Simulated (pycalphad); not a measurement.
An equivalent pycalphad script:

```python
from pycalphad import Database, equilibrium, calculate, variables as v
import numpy as np
db = Database('COST507.tdb')
comps = ['FE', 'MN', 'VA']
phases = ['BCC_A2', 'CBCC_A12', 'CUB_A13', 'FCC_A1', 'LIQUID']
eq = equilibrium(db, comps, phases, {v.X('MN'): 0.0176, v.T: np.arange(2050, 499, -40), v.P: 101325, v.N: 1}, output=['HM', 'SM'])
```

All values are pycalphad results on the COST 507 light-alloy database (1999) (1 atm), not direct measurements. The data set is of 1999 and partly superseded. Phase fractions are per mole of atoms. Kinetics are ignored, which matters at the lower temperatures.

Results at three of the temperatures:

```
T = 1210.00 K, P = 101325 Pa, N = 1 mol of atoms
G = -58448 J/mol, H = 35301 J/mol, S = 77.48 J/(mol K)  (SER reference)
chemical potentials (J/mol): Fe -57578, Mn -107023
phase             fraction      x(Fe)      x(Mn)
FCC_A1              1.0000     0.9824     0.0176
```

```
T = 930.00 K, P = 101325 Pa, N = 1 mol of atoms
G = -38353 J/mol, H = 21677 J/mol, S = 64.55 J/(mol K)  (SER reference)
chemical potentials (J/mol): Fe -37846, Mn -66626
phase             fraction      x(Fe)      x(Mn)
BCC_A2              1.0000     0.9824     0.0176
```

```
T = 690.00 K, P = 101325 Pa, N = 1 mol of atoms
G = -24326 J/mol, H = 11829 J/mol, S = 52.40 J/(mol K)  (SER reference)
chemical potentials (J/mol): Fe -24049, Mn -39777
phase             fraction      x(Fe)      x(Mn)
BCC_A2              1.0000     0.9824     0.0176
```

Changes of the phase set, refined by bisection:

| T (K) | phases above | phases below |
|---|---|---|
| 1802.1 | liquid | bcc + liquid |
| 1799.3 | bcc + liquid | bcc |
| 1699.3 | bcc | bcc + fcc |
| 1697.9 | bcc + fcc | fcc |
| 1113.4 | fcc | bcc + fcc |
| 1050.0 | bcc + fcc | bcc |

FCC_A1 is fcc; BCC_A2 is bcc.
